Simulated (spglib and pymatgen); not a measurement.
**ScAu4 in I4/m**

Space group I4/m (No. 87); a = 6.6095 Å, b = 6.6095 Å, c = 4.0660 Å, α = 90.00°, β = 90.00°, γ = 90.00°

```csv
atom,site,symmetry,x,y,z
Sc,2a,4/m..,0.0000,0.0000,0.0000
Au,8h,m..,0.3977,0.2028,0.0000
```

Question: List all atoms of the conventional cell.

Answer: 10 atoms, in fractional coordinates:

| atom | x | y | z |
|---|---|---|---|
| Sc | 0.0000 | 0.0000 | 0.0000 |
| Sc | 0.5000 | 0.5000 | 0.5000 |
| Au | 0.1023 | 0.2972 | 0.5000 |
| Au | 0.2028 | 0.6023 | 0.0000 |
| Au | 0.2972 | 0.8977 | 0.5000 |
| Au | 0.3977 | 0.2028 | 0.0000 |
| Au | 0.6023 | 0.7972 | 0.0000 |
| Au | 0.7028 | 0.1023 | 0.5000 |
| Au | 0.7972 | 0.3977 | 0.0000 |
| Au | 0.8977 | 0.7028 | 0.5000 |

The structure is the DFT-relaxed one (GGA, GGA+U or r2SCAN) of Materials Project entry mp-1068446. (spglib and pymatgen; tolerance 0.01 Å.)
